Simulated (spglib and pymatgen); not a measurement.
**K₂FeF₅ structure problem**

An unreduced description of a crystal follows.

```cif
data_F20Fe4K8
_chemical_formula_sum 'F20 Fe4 K8'
_space_group_name_H-M_alt 'P 1'
_space_group_IT_number 1
_cell_length_a 12.80151
_cell_length_b 14.73412
_cell_length_c 13.60775
_cell_angle_alpha 22.549
_cell_angle_beta 40.756
_cell_angle_gamma 57.972
loop_
_space_group_symop_operation_xyz
  'x, y, z'
loop_
_atom_site_label
_atom_site_type_symbol
_atom_site_fract_x
_atom_site_fract_y
_atom_site_fract_z
_atom_site_occupancy
F1 F 0.17012 0.76204 0.84189 1
F2 F 0.75414 0.09322 0.90083 1
F3 F 0.55533 0.39441 0.90702 1
F4 F 0.59340 0.68532 0.26339 1
F5 F 0.38176 0.47084 0.80548 1
F6 F 0.82534 0.41158 0.03713 1
F7 F 0.59340 0.17964 0.76907 1
F8 F 0.93818 0.53010 0.57383 1
F9 F 0.82534 0.91726 0.53145 1
F10 F 0.38176 0.47084 0.30548 1
F11 F 0.57392 0.91300 0.58105 1
F12 F 0.00938 0.84846 0.71013 1
F13 F 0.17012 0.25636 0.34757 1
F14 F 0.93818 0.02442 0.07951 1
F15 F 0.60555 0.94463 0.80658 1
F16 F 0.20819 0.54727 0.70394 1
F17 F 0.38176 0.97084 0.80548 1
F18 F 0.18960 0.02868 0.02991 1
F19 F 0.38176 0.97084 0.30548 1
F20 F 0.15797 0.99705 0.80438 1
Fe1 Fe 0.14356 0.98264 0.96815 1
Fe2 Fe 0.61996 0.95904 0.64281 1
Fe3 Fe 0.49250 0.83158 0.27027 1
Fe4 Fe 0.27102 0.11010 0.34069 1
K1 K 0.63485 0.47393 0.96422 1
K2 K 0.62173 0.46081 0.29705 1
K3 K 0.80501 0.64409 0.29406 1
K4 K 0.17871 0.01779 0.24007 1
K5 K 0.95851 0.29759 0.31690 1
K6 K 0.14179 0.48087 0.31391 1
K7 K 0.58481 0.92389 0.37089 1
K8 K 0.12867 0.46775 0.64674 1
```

Question: Find the space group, the conventional cell and the occupied Wyckoff positions.

Answer: Orthorhombic, point group mmm, Pearson symbol oP32; the primitive cell holds 32 atoms. Sites, in one of the equivalent choices of origin:

Space group Pnma (No. 62); a = 7.2949 Å, b = 5.6501 Å, c = 11.4872 Å, α = β = γ = 90.00°

```
atom  site  symmetry       x       y       z
----  ----  --------  ------  ------  ------
K       4c       .m.  0.1618  0.2500  0.4149
K       4c       .m.  0.0185  0.7500  0.2215
Fe      4c       .m.  0.1745  0.2500  0.0637
F       4a        -1  0.0000  0.0000  0.0000
F       4c       .m.  0.0251  0.2500  0.1987
F       4c       .m.  0.2177  0.7500  0.4099
F       8d         1  0.3276  0.0028  0.1160
```

Structure: Materials Project mp-1204916, relaxed with DFT. By spglib and pymatgen, symprec 0.01 Å.
